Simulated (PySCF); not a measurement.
Gas-phase reaction: Ti(NH₂)₄ + 3 HCl = TiCl₃NH₂ + 3 NH₃

Method: PySCF energies plus ideal-gas RRHO corrections (1 bar). † marks an energy on the PBE0/def2-TZVP geometry and frequencies. MP2 freezes the core. All species are closed-shell singlets. Ti(NH₂)₄, TiCl₃NH₂: computed as isolated molecules; such fragments, hydroxides, amides, oligomers or adducts are transient or little studied in the gas. MP2 isn't extrapolated to the basis-set limit; its ΔH°(298 K) is -260.9 kJ in def2-SVP and -259.9 kJ in def2-TZVPP. The harmonic model lacks anharmonicity and excited electronic states, which grow with temperature; levels with a mode under 35 cm⁻¹ are left out. Soft modes under 120 cm⁻¹ make the harmonic entropy rough for TiCl₃NH₂.

ΔH° and ΔS° at 298 K: M06-2X/def2-TZVP† -233 kJ, 20 J/K; MP2/def2-SVP† -261 kJ, 20 J/K; MP2/def2-TZVPP† -260 kJ, 20 J/K.

**Question.** With the heat capacities included, give log10 K (1 bar) at 600, 1000, 1400, 2000, 2500 K from M06-2X/def2-TZVP†, MP2/def2-SVP†, MP2/def2-TZVPP†.

**Answer.** 
```tsv
T (K)	M06-2X/def2-TZVP†	MP2/def2-SVP†	MP2/def2-TZVPP†
600	20.9	23.4	23.3
1000	12.3	13.8	13.7
1400	8.4	9.5	9.4
2000	5.4	6.1	6.1
2500	4.0	4.5	4.5
```
